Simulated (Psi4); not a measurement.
H₈Al₂N₂O₄, singlet, geometry from GFN2-xTB (such geometries of metal compounds can be far from the true shape). Base run: Psi4 1.11 with B3LYP/def2-SV(P).

The Psi4 input:
```
memory 2 GB

molecule {
0 1
  Al    1.36196461   -0.00488473   -0.04198083
  Al   -1.36693823   -0.00850440    0.01731256
  N    -0.00283699    1.39119587    0.06100261
  H    -0.02111642    2.04014381   -0.71748061
  H     0.01536979    1.94741245    0.90823164
  O     2.16104546   -0.06305349    1.39669548
  H     2.59543905   -0.08984702    2.23184047
  O     2.07246504    0.05678424   -1.52625376
  H     2.43670634    0.09310280   -2.39395868
  N    -0.00159505   -1.40587905   -0.05910279
  H    -0.01806094   -1.98486563   -0.89104768
  H     0.01563165   -2.03369887    0.73660475
  O    -2.10070110   -0.07433197    1.49004534
  H    -2.50307749   -0.11118945    2.34069957
  O    -2.14406556    0.05650721   -1.43308590
  H    -2.54077975    0.10535261   -2.28581385
}

set basis def2-sv(p)

energy('b3lyp')
print_variables()
```

The base run was repeated with changes; each row names its change, and settings that it needs were set with it.

```
change                          ΔE vs base (mEh)  SCF cycles  grid points  basis functions
------------------------------  ----------------  ----------  -----------  ---------------
base                                       0.000           8       340329              136
dft_nuclear_scheme = stratmann            -0.111           8       314190              136
guess = huckel                             0.000           8       340329              136
scf_type = dfdirj+link                    -0.086           8       340329              136
dft_radial_points = 99                    -0.002           8       447097              136
dft_radial_scheme = becke                 -0.003           8       303970              136
diis_max_vecs = 15                         0.000           8       340329              136
scf_type = disk_df                         0.000           8       340329              136
scf_type = dfdirj+cosx                    -0.032           9       340329              136
e_convergence = 1e-8                       0.000           9       340329              136
guess = sap                                0.000           8       340330              136
dft_spherical_points = 110                 1.053           8       124085              136
scf_type = direct                          0.067          10       340329              136
```
